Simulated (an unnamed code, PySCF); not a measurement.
Reaction (SMILES): CCC=O -> [CH3] (CH3) + [CH2]C=O (the C-C bond at the site shown breaks; other sites are not compared here)
Each molecule is optimised on its own at B3LYP-D3(BJ)/def2-TZVP (unnamed code), one conformer each, not searched for the lowest. Markedly spin-contaminated UHF reference, which strains HF, MP2 and, less, CCSD(T): [CH2]C=O.

Property: bond dissociation energy (0 K, with B3LYP-D3(BJ) harmonic zero-point energies from PySCF), in kcal/mol. Valence correlation only, unless marked. Open shells are spin-unrestricted. No spin-orbit coupling. Non-relativistic. 

```csv
level,program,bond dissociation energy (kcal/mol)
RI-HF/aug-cc-pVQZ,unnamed code,47.8
revPBE/def2-TZVPD,unnamed code,72.7
BHLYP-D4/def2-TZVPD,unnamed code + dftd4,73.8
HSE06-D4/def2-TZVPD,unnamed code + dftd4,79.5
RPA@PBE/cc-pVTZ,unnamed code,78.4
CCSD(T)/cc-pVTZ,unnamed code,81.2
```
